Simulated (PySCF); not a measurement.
# Worked example: refractive index and permittivity of the vapour

ReO3Cl, SMILES [O]=[Re](=[O])(=[O])[Cl], multiplicity 1.

Geometry optimised at PBE0-D3(BJ)/def2-SVP. The multiplicity is an assumed one; other spin states were not compared. The isomer is the one that the SMILES or the coordinates give; other isomers of the formula were not compared. The def2 effective core potentials stand for the cores of Re; spin–orbit coupling is left out.

PySCF with HF/def2-TZVP gives a mean static polarisability of 51.8 bohr³ and a dipole moment of 2.07 D. Take an ideal gas at 298.15 K and 1 bar, whether or not the substance is that volatile.

Question: Work out n − 1 in the optical limit and the static ε − 1.

Answer: 
Polarisability volume α' = 51.8 × 0.148185 = 7.68 Å³. Number density N = p/kT = 2.43e-5 Å⁻³.
Dilute limit of Lorentz–Lorenz: n − 1 = 2π N α' = 0.0012.
Orientation term of Debye: μ²/(3kT) = 8.098 Å³ × μ²(D²) = 34.70 Å³.
ε − 1 = 4π N (α' + μ²/3kT) = 0.013. Orientation of the dipole supplies 82 % of the static response; it can't follow optical fields. Vibrational polarisation and dispersion are left out.
